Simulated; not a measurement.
A geometry optimisation was started from the structure below. AlH2(NMe3), reference geometry (rough xTB geometry).

```xyz
16

Al     0.0645     0.7032     2.0445
H     -0.6012     2.0672     1.5336
H      1.6565     0.8338     1.8840
C     -1.4551    -0.3361    -0.2628
N     -0.0571    -0.0911     0.0414
C      0.7060    -1.3254    -0.0031
C      0.4975     0.8714    -0.8937
H     -1.5957    -0.6850    -1.2916
H     -2.0125     0.5897    -0.1171
H     -1.8485    -1.0862     0.4253
H      1.7330    -1.1134     0.2932
H      0.7005    -1.7738    -1.0027
H      0.2860    -2.0350     0.7110
H      0.4885     0.4903    -1.9215
H     -0.0829     1.7909    -0.8423
H      1.5206     1.0996    -0.5981
```
Charge 0, spin multiplicity 2.

Level of theory: B3LYP (VWN5)/def2-TZVP, unrestricted as run.

After 12 energy evaluations the energy has fallen by 3.60 kcal/mol and the intended bonds are there, in a shape that is pyramidal, angles summing to 313°. The end point (Cs): minimum.

Final distances Al1–H2 1.608 Å, Al1–H3 1.608 Å, Al1–N5 2.111 Å; angles at Al1 98, 98, 117°.

At the end point <S²> = 0.75. Bonds are judged by distance (1.2 times the sum of covalent radii, 1.32 for bridging hydrogen, 1.5 where pieces are held stiffly; atoms across a flat four-ring of two O, N, S or halogen bridges, and doubly bridged s-block atoms, are not joined).
